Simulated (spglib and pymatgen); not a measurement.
```
CELL_PARAMETERS angstrom
     11.03402     0.00000     0.00000
     -5.51701     9.55574     0.00000
      0.00000     0.00000     3.95654
ATOMIC_POSITIONS crystal
  Er 0.33333 0.66667 0.75000
  Er 0.66667 0.33333 0.25000
  I  0.21346 0.42693 0.25000
  I  0.78654 0.57307 0.75000
  I  0.78654 0.21346 0.75000
  I  0.21346 0.78654 0.25000
  I  0.57307 0.78654 0.25000
  I  0.42693 0.21346 0.75000
```

Question: Give the reciprocal lattice vectors (with 2π) and the volume of the Brillouin zone.

Answer: rows in 1/Å:
```
0.5694  0.3288  0.0000
0.0000  0.6575  0.0000
0.0000  0.0000  1.5881
```

Zone volume 0.5946 Å⁻³.

Question: How many irreducible k-points remain of a Γ-centred 4×4×8 mesh, with time reversal?

Answer: 20 of 128.

Question: Give a standard band path and its points in this reciprocal basis.

Answer: One answer among several that fit: the path of Hinuma et al. (seekpath, lattice type hP2): Γ–M, M–K, K–Γ, Γ–A, A–L, L–H, H–A, L–M, H–K.

```tsv
point	k1	k2	k3
Γ	0.0000	0.0000	0.0000
M	0.5000	0.0000	0.0000
K	0.3333	0.3333	0.0000
A	0.0000	0.0000	0.5000
L	0.5000	0.0000	0.5000
H	0.3333	0.3333	0.5000
```

The structure is the DFT-relaxed one (GGA, GGA+U or r2SCAN) of Materials Project entry mp-866003. By spglib and pymatgen, symprec 0.01 Å.
